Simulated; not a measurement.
Input and output of a self-consistent single point for SiRu (Pm-3m, 2 atoms in the cell) (unnamed code).

Computed with LDA (PW92) with spin-orbit coupling, default PAW files made with PBE (plane waves; the unnamed code).

```yaml
crystal:
  lattice:
    - [2.91612, 0.00000, 0.00000]
    - [0.00000, 2.91612, 0.00000]
    - [0.00000, 0.00000, 2.91612]
  atoms:
    - { symbol: Si, position: [0.50000, 0.50000, 0.50000] }
    - { symbol: Ru, position: [0.00000, 0.00000, 0.00000] }
```

Reference input (self-consistent single point, DFT, LDA (PW92), plane waves, default PAW files made with PBE): basis.ecutwfc = 30.9 Ry; kpoints.mp_grid.grid = 8 8 8; hamiltonian.xc = lda; hamiltonian.pseudopotentials = {kind: paw} (the program's default PAW files); scf.occupations.method = fermi_dirac; scf.occupations.width = 0.0073 Ry. This run's input differs from it in these lines:

Input for the unnamed code:
```diff
@@ -17,2 +17,5 @@
     kind: paw
+magnetization:
+  noncollinear: true
+  spin_orbit: true
 scf:
```

Log, with long lists cut:

```
SCF iter   1: F=—  HF=-6370.860505 eV  |F-HF|=—  |Δ(HF+E_count)|=         —  Δρ=1.23e-1  dr2=4.41e0  dr2_m=0.00e0 (ungated)  ethr=3.10e-3  |M|=0.00e0 ∫|m|=0.00e0 μB  |m|>n=0.0e0 m-floor=0.0e0 τ_xc=0.0e0  β_m=0.30  ⟨swp⟩=6.4  Hψ=2958  notcnv=0
all-band conjugate gradients solve this SCF's bands
preconditioner: auto → none
   [... lines left out ...]
SCF iter   6: F=—  HF=-6369.867775 eV  |F-HF|=—  |Δ(HF+E_count)|=   6.63e-6  Δρ=5.63e-5  dr2=3.73e-7  dr2_m=0.00e0 (ungated)  ethr=1.48e-7  |M|=0.00e0 ∫|m|=0.00e0 μB  |m|>n=0.0e0 m-floor=0.0e0 τ_xc=0.0e0  β_m=0.80  ⟨swp⟩=2.3  Hψ=783  notcnv=0  defer=40
SCF iter   7: F=-6369.867775 eV  HF=-6369.867775 eV  |F-HF|=1.05e-8  |Δ(HF+E_count)|=   1.35e-7  Δρ=9.17e-6  dr2=1.49e-8  dr2_m=0.00e0 (ungated)  ethr=5.00e-10  |M|=0.00e0 ∫|m|=0.00e0 μB  |m|>n=0.0e0 m-floor=0.0e0 τ_xc=0.0e0  ⟨swp⟩=7.6  Hψ=2253  notcnv=0
SCF 1 converged in 7 iterations: F = -6369.867775 eV  dr2 = 1.49e-8
Magnetization: |M| = 0.0000 μB,  M = (+0.0000, +0.0000, +0.0000) μB
Absolute magnetization: 0.0000 μB (∫|m|)
  site 0: m = (+0.0000, +0.0000, +0.0000) μB, |m| = 0.0000 μB  (R = 1.04 Å)
  site 1: m = (+0.0000, +0.0000, +0.0000) μB, |m| = 0.0000 μB  (R = 1.04 Å)
Free energy (F): -6369.867775 eV
Internal energy: -6369.859928 eV  (E = F + TS)
E sigma→0 (E₀):  -6369.863852 eV
Entropy (-TS):   -0.007846 eV (-3.923 meV/atom)
Fermi energy:    19.529480 eV
--- Forces (eV/Å), atoms counted from 1 ---
  atom   1  Si    -0.00000000     0.00000000     0.00000000
  atom   2  Ru    -0.00000000    -0.00000000     0.00000000
--- Stress (GPa, compression-positive) ---
       -6.794617      -0.000000       0.000000
        0.000000      -6.794617       0.000000
        0.000000       0.000000      -6.794617
  P = ⅓ Tr σ = -6.7946 GPa (-67.946 kbar)
  The stress holds the Pulay correction. Without it, at fixed plane waves, as pw.x and ABINIT print it: P = -6.8374 GPa
```

The run converged in 7 iterations. Against the reference run the pressure moves little (-6.81 to -6.79 GPa).

The starting cell comes from a database of computed structures (which also holds hypothetical and non-ambient phases and stackings), without a prior relaxation at this level. With a pressure of about -7 GPa the cell is away from its equilibrium volume at this level. The unnamed code's pressure includes its estimate of the finite-basis (Pulay) stress.
